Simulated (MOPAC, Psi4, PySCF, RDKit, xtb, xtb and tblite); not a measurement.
Two geometries of SMILES O=CCCO (C3H6O2), relaxed at GFN2-xTB with one dihedral held; other torsions can differ between them too.

Structure A

```
11

O      1.9838    -0.5439     1.3895
C      1.3349     0.0543     0.5734
C      0.3395    -0.5861    -0.3496
C     -0.5462    -1.5816     0.4296
O      0.1740    -2.6780     0.9075
H      1.4451     1.1492     0.4592
H      0.8921    -1.1463    -1.1086
H     -0.2749     0.1660    -0.8421
H     -1.0420    -1.0462     1.2547
H     -1.3168    -1.9833    -0.2334
H      0.9349    -2.3400     1.4054
```

Structure B

```
11

O      1.9328    -0.3875     1.4961
C      1.3742     0.0979     0.5556
C      0.3491    -0.5989    -0.2956
C     -0.9886     0.1566    -0.2545
O     -1.5006     0.2958     1.0425
H      1.5640     1.1438     0.2463
H      0.2174    -1.6233     0.0614
H      0.7058    -0.6209    -1.3268
H     -0.8569     1.1761    -0.6260
H     -1.7093    -0.3614    -0.9046
H     -1.5696    -0.5736     1.4540
```

Question: Which is lower in energy at the level DF-MP2 (frozen core)/cc-pVTZ // GFN2-xTB (Psi4 1.11), and by how much?

Answer: A is lower, by 1.36 kcal/mol (dihedral O1–C2–C3–C4: 45° in A, 120° in B).

E(B) − E(A) in kcal/mol at the other levels, on the same two geometries: GFN2-xTB (xtb and tblite) 1.03; MMFF94 // GFN2-xTB (RDKit) 1.12; B3LYP/def2-TZVP // GFN2-xTB (Psi4) 1.07; B3LYP-D3(BJ)/def2-TZVP // GFN2-xTB (Psi4) 1.31; PBE/def2-TZVP // GFN2-xTB (Psi4) 1.40; PBE-D3(BJ)/def2-TZVP // GFN2-xTB (Psi4) 1.53; HF/cc-pVTZ // GFN2-xTB (Psi4) 0.39; UFF // GFN2-xTB (RDKit) -6.77; AM1, restricted, heats of formation // GFN2-xTB (MOPAC) 0.95; PM6, restricted, heats of formation // GFN2-xTB (MOPAC) 0.75; GFN1-xTB // GFN2-xTB (xtb) 2.66; restricted B3LYP/6-31G*, spherical d // GFN2-xTB (PySCF) 2.49; restricted LDA (SVWN5)/6-31G*, spherical d // GFN2-xTB (PySCF) 4.50; restricted B3LYP/LANL2DZ // GFN2-xTB (PySCF) 1.34; restricted M06-2X/6-31G*, spherical d // GFN2-xTB (PySCF) 2.72.
